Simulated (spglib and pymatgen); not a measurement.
# PrZnSbO in P4/nmm

Space group P4/nmm, origin choice 1 (No. 129); a = b = 4.210 Å, c = 9.669 Å, α = β = γ = 90.00°

| atom | site | symmetry | x | y | z |
|---|---|---|---|---|---|
| Pr | 2c | 4mm | 0.5000 | 0.0000 | 0.1177 |
| Zn | 2b | -4m2 | 0.5000 | 0.5000 | 0.5000 |
| Sb | 2c | 4mm | 0.0000 | 0.5000 | 0.3186 |
| O | 2a | -4m2 | 0.0000 | 0.0000 | 0.0000 |

Question: Generate every atomic position in the conventional cell.

Answer: 8 atoms, in fractional coordinates:

```csv
atom,x,y,z
Pr,0.0000,0.5000,0.8823
Pr,0.5000,0.0000,0.1177
Zn,0.0000,0.0000,0.5000
Zn,0.5000,0.5000,0.5000
Sb,0.0000,0.5000,0.3186
Sb,0.5000,0.0000,0.6814
O,0.0000,0.0000,0.0000
O,0.5000,0.5000,0.0000
```

Coordinates from mp-975646 of the Materials Project (computed, not measured). Analysis: spglib and pymatgen, 0.01 Å.
